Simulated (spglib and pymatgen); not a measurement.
Space group Cmcm (No. 63); a = 4.2420 Å, b = 16.6696 Å, c = 4.2216 Å, α = 90.00°, β = 90.00°, γ = 90.00°

```csv
atom,site,symmetry,x,y,z
Ce,4c,m2m,0.0000,0.1081,0.7500
Ni,4c,m2m,0.0000,0.6822,0.2500
Ge,4c,m2m,0.0000,0.5425,0.2500
Ge,4c,m2m,0.0000,0.2506,0.2500
```

All Ce atoms are moved by 0.15 Å along [010], the rest is kept.

### Question
Which space group has the crystal after this change?

### Answer
Orthorhombic, point group mm2 (order 4, from 8), Pearson symbol oS16. Sites in one of the equivalent settings:

Space group Amm2 (No. 38); a = 4.2216 Å, b = 4.2420 Å, c = 16.6696 Å, α = 90.00°, β = 90.00°, γ = 90.00°

```tsv
atom	site	symmetry	x	y	z
Ce	2b	mm2	0.5000	0.5000	0.6171
Ce	2a	mm2	0.0000	0.0000	0.9009
Ni	2b	mm2	0.5000	0.5000	0.8178
Ni	2a	mm2	0.0000	0.0000	0.6822
Ge	2a	mm2	0.0000	0.0000	0.5425
Ge	2b	mm2	0.5000	0.5000	0.9575
Ge	2a	mm2	0.0000	0.0000	0.2506
Ge	2b	mm2	0.5000	0.5000	0.2494
```

Structure: Materials Project mp-3541, relaxed with DFT. Worked out with spglib and pymatgen to 0.01 Å.
